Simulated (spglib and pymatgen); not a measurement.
# Tb$_{2}$AlCo$_{2}$ structure problem

Space group Immm (No. 71); a = 4.020 Å, b = 5.442 Å, c = 8.340 Å, α = β = γ = 90.00°

| atom | site | symmetry | x | y | z |
|---|---|---|---|---|---|
| Tb | 4j | mm2 | 0.0000 | 0.5000 | 0.2044 |
| Al | 2a | mmm | 0.0000 | 0.0000 | 0.0000 |
| Co | 4h | m2m | 0.0000 | 0.2221 | 0.5000 |

Question: Compute the powder pattern for Ag Kα radiation (λ = 0.560885 Å).

Answer: Simulated powder pattern, Ag Kα, λ = 0.560885 Å (kinematic, ideal powder, no thermal factors, no anomalous dispersion; the 30 strongest lines at most, above 1 %, up to 2θ = 30°):

```json
[
 {"2θ (°)": "7.06", "I/Imax (%)": "14", "hkl": "(011)"},
 {"2θ (°)": "7.71", "I/Imax (%)": "9.7", "hkl": "(002)"},
 {"2θ (°)": "9.95", "I/Imax (%)": "64", "hkl": "(110)"},
 {"2θ (°)": "11.83", "I/Imax (%)": "15", "hkl": "(020)"},
 {"2θ (°)": "12.60", "I/Imax (%)": "100", "hkl": "(112)"},
 {"2θ (°)": "13.01", "I/Imax (%)": "28", "hkl": "(013)"},
 {"2θ (°)": "14.09", "I/Imax (%)": "43", "hkl": "(103)"},
 {"2θ (°)": "14.14", "I/Imax (%)": "47", "hkl": "(022)"},
 {"2θ (°)": "14.81", "I/Imax (%)": "36", "hkl": "(121)"},
 {"2θ (°)": "15.46", "I/Imax (%)": "12", "hkl": "(004)"},
 {"2θ (°)": "16.04", "I/Imax (%)": "29", "hkl": "(200)"},
 {"2θ (°)": "19.53", "I/Imax (%)": "19", "hkl": "(130)"},
 {"2θ (°)": "19.98", "I/Imax (%)": "7.8", "hkl": "(220)"},
 {"2θ (°)": "20.26", "I/Imax (%)": "13", "hkl": "(015)"},
 {"2θ (°)": "20.71", "I/Imax (%)": "16", "hkl": "(213)"},
 {"2θ (°)": "20.98", "I/Imax (%)": "6.2", "hkl": "(105)"},
 {"2θ (°)": "21.03", "I/Imax (%)": "14", "hkl": "(132)"},
 {"2θ (°)": "21.28", "I/Imax (%)": "13", "hkl": "(033)"},
 {"2θ (°)": "21.44", "I/Imax (%)": "29", "hkl": "(222)"},
 {"2θ (°)": "22.35", "I/Imax (%)": "7.8", "hkl": "(204)"},
 {"2θ (°)": "23.79", "I/Imax (%)": "8.0", "hkl": "(040)"},
 {"2θ (°)": "24.15", "I/Imax (%)": "33", "hkl": "(125)"},
 {"2θ (°)": "24.89", "I/Imax (%)": "5.5", "hkl": "(310)"},
 {"2θ (°)": "25.94", "I/Imax (%)": "12", "hkl": "(215)"},
 {"2θ (°)": "26.10", "I/Imax (%)": "13", "hkl": "(312)"},
 {"2θ (°)": "26.76", "I/Imax (%)": "12", "hkl": "(233)"},
 {"2θ (°)": "26.87", "I/Imax (%)": "6.3", "hkl": "(303)"},
 {"2θ (°)": "27.76", "I/Imax (%)": "9.5", "hkl": "(143)"},
 {"2θ (°)": "28.42", "I/Imax (%)": "6.8", "hkl": "(107)"},
 {"2θ (°)": "28.83", "I/Imax (%)": "8.5", "hkl": "(240)"}
]
```

The structure is the DFT-relaxed one (GGA, GGA+U or r2SCAN) of Materials Project entry mp-13432. Worked out with spglib and pymatgen to 0.01 Å.
